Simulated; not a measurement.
# Sc on Cu(110): change of the work function, part 4 of 5

Wanted: Δφ(θ) for Sc/Cu(110), starting from the longbridge site.

Plane-wave DFT, r2SCAN, built-in PAW (the session's first sound run).

So far, work function, upper face (eV): step 2 (the clean slab) 4.41; step 3 (21 atoms, coverage 0.25 ML, cell 2x2) 2.74; step 4 (22 atoms, coverage 0.5 ML, cell 2x2) 2.69; step 5 (6 atoms, coverage 1 ML, cell 1x1) 3.78.

### 7. The 0.25 ML cell at another level of theory, cutoff 420 eV, functional PBEsol

This step: plane-wave DFT, PBEsol, built-in PAW.

System of this step: Sc/Cu(110). The cell holds 21 atoms: 20 Cu and 1 Sc. Its edges and angles: a = 7.220 Å, b = 5.105 Å, c = 25.528 Å, α = 90.0°, β = 90.0°, γ = 90.0°. Vacuum lies along c.

The geometry is kept and the functional is PBEsol; other changes against the main runs: cutoff 500 → 420.

Input file input.yaml:

```yaml
crystal:
  lattice:
    - [7.22, 0.0, 0.0]
    - [0.0, 5.1053109602, 0.0]
    - [0.0, 0.0, 25.5283906317]
  atoms:
    - { symbol: Cu, position: [0.0, 0.0, 0.3525486636] }
    - { symbol: Cu, position: [0.25, 0.25, 0.4025450679] }
    - { symbol: Cu, position: [-0.0003302961, 0.0, 0.4495361682] }
    - { symbol: Cu, position: [0.25, 0.2456551431, 0.5028897942] }
    - { symbol: Cu, position: [-0.0337442397, 0.0, 0.5443843955] }
    - { symbol: Cu, position: [0.0, 0.5, 0.3525486636] }
    - { symbol: Cu, position: [0.25, 0.75, 0.4025450679] }
    - { symbol: Cu, position: [0.0055425157, 0.5, 0.4509042721] }
    - { symbol: Cu, position: [0.25, 0.7543448569, 0.5028897942] }
    - { symbol: Cu, position: [0.0114988585, 0.5, 0.5501366575] }
    - { symbol: Cu, position: [0.5, 0.0, 0.3525486636] }
    - { symbol: Cu, position: [0.75, 0.25, 0.4025450679] }
    - { symbol: Cu, position: [0.5003302961, 0.0, 0.4495361682] }
    - { symbol: Cu, position: [0.75, 0.2652615741, 0.4990342659] }
    - { symbol: Cu, position: [0.5337442397, 0.0, 0.5443843955] }
    - { symbol: Cu, position: [0.5, 0.5, 0.3525486636] }
    - { symbol: Cu, position: [0.75, 0.75, 0.4025450679] }
    - { symbol: Cu, position: [0.4944574843, 0.5, 0.4509042721] }
    - { symbol: Cu, position: [0.75, 0.7347384259, 0.4990342659] }
    - { symbol: Cu, position: [0.4885011415, 0.5, 0.5501366575] }
    - { symbol: Sc, position: [0.25, 0.0, 0.5962371828] }
kpoints:
  mp_grid: { grid: [4, 6, 1] }
hamiltonian:
  xc: pbesol
scf:
  occupations: { method: fermi_dirac, width: 0.1 }
  convergence: { dr2_threshold: 1.0e-08 }
efield:
  axis: 3
  dipole_correction: true
  ramp_position: 0.97
  ramp_width: 0.06
output:
  write_potential: true
  write_density: true
  volumetric_format: npy
```

Run with:

```console
$ dft run input.yaml --threads 4 --pin off --max-ram 12288MiB --backend cpu --events-out ev --progress --plain --runs-dir out
```

Numbers of over 12 decimals in the logs are rounded to 6 here.

What it wrote:

```text
[...]
Crystal: 21 atoms, lattice volume = 940.985 Å³
Basis set: ecut = 420 eV, 18397 PW (Γ)
Bands: 235, of which v1, the nominal top of the filled ones, is band 196 counted from 1 (195 counted from 0)
Symmetry: 4 space group operations
[...]
k-points: 12 of 24
[...]
SCF iter   1: F=—  HF=-133878.061933 eV  |F-HF|=—  |Δ(HF+E_count)|=         —  Δρ=9.85e-3  dr2=6.68e-1  ethr=1.77e-3  p=0.255 e·Å  D=4.90e-2 V/Å  ΔV_dip=-1.25 eV  dr2_dipole=8.10e-2  V_vac-E_F(+/−)=3.06/4.31 eV  ⟨swp⟩=9.4  Hψ=12964  notcnv=0  defer=108
[...]
SCF iter  15: F=-133877.949060 eV  HF=-133877.949060 eV  |F-HF|=1.83e-9  |Δ(HF+E_count)|=   1.98e-9  Δρ=3.87e-7  dr2=2.93e-9  ethr=2.56e-12  p=0.325 e·Å  D=6.25e-2 V/Å  ΔV_dip=-1.60 eV  dr2_dipole=4.25e-10  V_vac-E_F(+/−)=2.84/4.44 eV  ⟨swp⟩=3.2  Hψ=6217  notcnv=0
SCF 1 converged in 15 iterations: F = -133877.949060 eV  dr2 = 2.93e-9
[...]
SCF converged after 15 iterations
Free energy (F): -133877.949060 eV
[...]
Internal energy: -133877.634421 eV  (E = F + TS)
E sigma→0 (E₀):  -133877.791741 eV
Entropy (-TS):   -0.314639 eV (-14.983 meV/atom)
Fermi energy:    1.827861 eV
Dipole field:    D = 0.062482 V/Å  (p = 0.324917 e·Å, saw-weighted, corrected)
Work function:   Φ+ = 2.8443 eV   Φ− = 4.4394 eV
[...]
--- Band table (eV; the first three rows and the last of 12) ---
  k-point 0: bands = [... 192 lower, 1.5733, 1.6046, 1.6425, 1.7565, 1.8233, 2.1413, 2.2449, 2.3992, ... 35 higher]
  k-point 1: bands = [... 192 lower, 0.9620, 1.2852, 1.5070, 1.7630, 1.8011, 2.3479, 2.4567, 2.6363, ... 35 higher]
  k-point 2: bands = [... 192 lower, 0.9936, 1.0708, 1.3614, 1.5589, 2.0076, 2.1729, 2.4697, 2.6130, ... 35 higher]
  k-point 11: bands = [... 192 lower, 1.4941, 1.6651, 1.6668, 1.6830, 2.3837, 2.4814, 2.5941, 3.0033, ... 35 higher]
```

Elapsed: 3.2 min, on 4 threads of Arm Neoverse V1, shared host; peak memory 5.3 GiB; 12 min of CPU time.

Numbers from this step:

| Property | Result |
| --- | --- |
| energy at zero smearing | -133877.7917 eV |
| work function, upper face | 2.844 eV |
| work function, lower face | 4.439 eV |
| dipole along the normal | 0.3249 e·Å |
| step between the vacuum levels | -1.595 eV |

The work function comes to 2.84 eV, +0.10 eV from the first level.

### 8. The 0.25 ML cell at another level of theory, cutoff 420 eV, functional PBE

This step: plane-wave DFT, PBE, built-in PAW.

The geometry is kept and the functional is PBE; other changes against the main runs: cutoff 500 → 420.

Edit input.yaml of step 7 so:

```diff
@@ -30,3 +30,3 @@
 hamiltonian:
-  xc: pbesol
+  xc: pbe
 scf:
```

What it wrote:

```text
[...]
Crystal: 21 atoms, lattice volume = 940.985 Å³
Basis set: ecut = 420 eV, 18397 PW (Γ)
Bands: 235, of which v1, the nominal top of the filled ones, is band 196 counted from 1 (195 counted from 0)
Symmetry: 4 space group operations
[...]
k-points: 12 of 24
[...]
SCF iter   1: F=—  HF=-134631.894329 eV  |F-HF|=—  |Δ(HF+E_count)|=         —  Δρ=1.97e-3  dr2=1.72e-1  ethr=1.77e-3  p=0.255 e·Å  D=4.90e-2 V/Å  ΔV_dip=-1.25 eV  dr2_dipole=5.84e-2  V_vac-E_F(+/−)=2.98/4.23 eV  ⟨swp⟩=9.2  Hψ=12743  notcnv=0  defer=117
[...]
SCF iter  13: F=-134631.914566 eV  HF=-134631.914566 eV  |F-HF|=1.78e-8  |Δ(HF+E_count)|=   7.05e-8  Δρ=1.04e-6  dr2=9.71e-9  ethr=2.56e-12  p=0.312 e·Å  D=6.00e-2 V/Å  ΔV_dip=-1.53 eV  dr2_dipole=2.36e-11  V_vac-E_F(+/−)=2.81/4.34 eV  ⟨swp⟩=15.5  Hψ=11523  notcnv=0
SCF 1 converged in 13 iterations: F = -134631.914566 eV  dr2 = 9.71e-9
[...]
SCF converged after 13 iterations
Free energy (F): -134631.914566 eV
[...]
Internal energy: -134631.598692 eV  (E = F + TS)
E sigma→0 (E₀):  -134631.756629 eV
Entropy (-TS):   -0.315874 eV (-15.042 meV/atom)
Fermi energy:    1.926967 eV
Dipole field:    D = 0.060022 V/Å  (p = 0.312125 e·Å, saw-weighted, corrected)
Work function:   Φ+ = 2.8112 eV   Φ− = 4.3435 eV
[...]
--- Band table (eV; the first three rows and the last of 12) ---
  k-point 0: bands = [... 192 lower, 1.6709, 1.7016, 1.7526, 1.8454, 1.9288, 2.2454, 2.3454, 2.5045, ... 35 higher]
  k-point 1: bands = [... 192 lower, 1.0611, 1.3902, 1.6120, 1.8619, 1.9014, 2.4474, 2.5662, 2.7293, ... 35 higher]
  k-point 2: bands = [... 192 lower, 1.0839, 1.1674, 1.4587, 1.6622, 2.1057, 2.2646, 2.5562, 2.7112, ... 35 higher]
  k-point 11: bands = [... 192 lower, 1.5908, 1.7641, 1.7644, 1.7802, 2.4787, 2.5665, 2.6736, 3.0992, ... 35 higher]
```

Elapsed: 2.8 min, on 4 threads; peak memory 5.3 GiB; 11 min of CPU time.

Numbers from this step:

- energy at zero smearing: -134631.7566 eV
- work function, upper face: 2.811 eV
- work function, lower face: 4.344 eV
- dipole along the normal: 0.3121 e·Å
- step between the vacuum levels: -1.532 eV

The work function comes to 2.81 eV, +0.07 eV from the first level.

### 9. The 0.25 ML cell at another level of theory, cutoff 420 eV, functional LDA

This step: plane-wave DFT, LDA, built-in PAW.

The geometry is kept and the functional is LDA; other changes against the main runs: cutoff 500 → 420.

Edit input.yaml of step 8 so:

```diff
@@ -30,3 +30,3 @@
 hamiltonian:
-  xc: pbe
+  xc: lda
 scf:
```

What it wrote:

```text
[...]
Crystal: 21 atoms, lattice volume = 940.985 Å³
Basis set: ecut = 420 eV, 18397 PW (Γ)
Bands: 235, of which v1, the nominal top of the filled ones, is band 196 counted from 1 (195 counted from 0)
Symmetry: 4 space group operations
[...]
k-points: 12 of 24
[...]
k-point 0: bands = [... 192 lower, 1.3353, 1.3594, 1.4339, 1.5126, 1.5984, 1.9042, 2.0142, 2.1611, ... 35 higher]
  k-point 1: bands = [... 192 lower, 0.7121, 1.0607, 1.2823, 1.5388, 1.5732, 2.1133, 2.2307, 2.3796, ... 35 higher]
  k-point 2: bands = [... 192 lower, 0.7339, 0.8269, 1.1180, 1.3229, 1.7596, 1.9358, 2.2132, 2.3706, ... 35 higher]
  k-point 11: bands = [... 192 lower, 1.2492, 1.4214, 1.4259, 1.4494, 2.1370, 2.2211, 2.3295, 2.7510, ... 35 higher]
[key lines of the parts left out:]
SCF converged after 13 iterations
Free energy (F): -133193.422642 eV
Fermi energy:    1.591247 eV
Dipole field:    D = 0.064044 V/Å  (p = 0.333042 e·Å, saw-weighted, corrected)
Work function:   Φ+ = 3.0606 eV   Φ− = 4.6956 eV
```

It took 2.8 min on 4 threads; peak memory 5.3 GiB.

The work function comes to 3.06 eV, +0.32 eV from the first level.

### 10. The 0.25 ML cell at another level of theory, cutoff 1251.72 eV, functional PBE

This step: plane-wave DFT, PBE, norm-conserving.

The geometry is kept and the functional is PBE; other changes against the main runs: norm-conserving files and cutoff 500 → 1251.72.

Edit input.yaml of step 9 so:

```diff
@@ -30,3 +30,4 @@
 hamiltonian:
-  xc: lda
+  xc: pbe
+  pseudopotentials: { kind: nc }
 scf:
```

What it wrote:

```text
[...]
Crystal: 21 atoms, lattice volume = 940.985 Å³
Basis set: ecut = 1251.723767 eV, 94587 PW (Γ)
Bands: 235, of which v1, the nominal top of the filled ones, is band 196 counted from 1 (195 counted from 0)
Symmetry: 4 space group operations
[...]
k-points: 12 of 24
[...]
k-point 0: bands = [... 192 lower, 1.8163, 1.8511, 1.8942, 1.9951, 2.0714, 2.3908, 2.4950, 2.6435, ... 35 higher]
  k-point 1: bands = [... 192 lower, 1.2055, 1.5342, 1.7548, 2.0089, 2.0498, 2.5971, 2.7114, 2.8762, ... 35 higher]
  k-point 2: bands = [... 192 lower, 1.2348, 1.3136, 1.6061, 1.8110, 2.2549, 2.4136, 2.7028, 2.8610, ... 35 higher]
  k-point 11: bands = [... 192 lower, 1.7423, 1.9138, 1.9151, 1.9315, 2.6244, 2.7114, 2.8221, 3.2464, ... 35 higher]
[key lines of the parts left out:]
SCF converged after 11 iterations
Free energy (F): -104582.399647 eV
Fermi energy:    2.074351 eV
Dipole field:    D = 0.059980 V/Å  (p = 0.311907 e·Å, saw-weighted, corrected)
Work function:   Φ+ = 2.8091 eV   Φ− = 4.3403 eV
```

The job ended after 11 min (4 threads; peak memory 9.5 GiB).

The work function comes to 2.81 eV, +0.07 eV from the first level.

### 11. The series together

Times are for 4 threads of Arm Neoverse V1, shared host. The runs compared:

```csv
no.,functional,"work function, upper face (eV)",dipole along the normal (e·Å),time,memory (GiB)
1,pbesol,2.844,0.3249,3.2 min,5.3
2,pbe,2.811,0.3121,2.8 min,5.3
3,lda,3.061,0.3330,2.8 min,5.3
4,pbe,2.809,0.3119,11 min,9.5
```

(Part 4 of 5 ends here.)

[Logs are printed without paths, hosts, clocks, repeated set-up lines and the standing remarks that a program may print on its own settings, such as how far it seeks lower states.]

[Hosts, paths, dates, database ids (printed as entryN), source tags and the programs' standing remarks are cut or masked in the printed files.]

[Maps of the electrostatic potential energy from the program leave out the sawtooth potential of an applied field or a dipole correction, so their vacuum need not be flat; planar profiles and work functions include it.]
